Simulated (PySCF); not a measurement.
Ge(Br)4, SMILES [Br][Ge]([Br])([Br])[Br] (Br4Ge), PBE0/def2-SVP optimised geometry.

```
5

Br    -1.52    -2.15    -1.87
Ge    -0.76    -1.08     0.00
Br    -1.52     1.08     0.00
Br    -1.52    -2.16     1.87
Br     1.52    -1.08     0.00
```

Density from PBE0/def2-TZVP in PySCF at that geometry.

Minimum of the electron density along straight lines between bonded atoms, close to the bond critical point (lines longer than 1.1 times the sum of covalent radii, or with two minima, are not listed):

```csv
bond,length / Å,ρ at the minimum / e bohr⁻³,∇²ρ there / e bohr⁻⁵,position (fraction from the first atom)
Br1–Ge2,2.285,0.099,0.05,0.57
Ge2–Br3,2.285,0.099,0.05,0.43
Ge2–Br4,2.285,0.099,0.05,0.43
Ge2–Br5,2.285,0.099,0.05,0.43
```
